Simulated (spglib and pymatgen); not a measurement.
Space group P-43m (No. 215); a = 6.022 Å, b = 6.022 Å, c = 6.022 Å, α = 90.00°, β = 90.00°, γ = 90.00°

| atom | site | symmetry | x | y | z |
|---|---|---|---|---|---|
| Zn | 1a | -43m | 0.0000 | 0.0000 | 0.0000 |
| Cd | 3c | -42.m | 0.0000 | 0.5000 | 0.5000 |
| Se | 4e | .3m | 0.2376 | 0.2376 | 0.2376 |

The cell is strained by +3 % along [111]; perpendicular directions and fractional coordinates are kept.

Q: What space group results, and how do the sites split?

A: Trigonal, point group 3m (order 6, from 24), Pearson symbol hR8. (No energy is implied.) Sites in one of the equivalent settings:

Space group R3m, hexagonal axes (No. 160); a = 8.5168 Å, b = 8.5168 Å, c = 10.7438 Å, α = 90.00°, β = 90.00°, γ = 120.00°

| atom | site | symmetry | x | y | z |
|---|---|---|---|---|---|
| Zn | 3a | 3m | 0.0000 | 0.0000 | 0.0000 |
| Cd | 9b | .m | 0.0000 | 0.5000 | 0.0000 |
| Se | 9b | .m | 0.5083 | 0.0165 | 0.2541 |
| Se | 3a | 3m | 0.0000 | 0.0000 | 0.2376 |

Structure: Materials Project mp-1078597, relaxed with DFT. By spglib and pymatgen, symprec 0.01 Å.
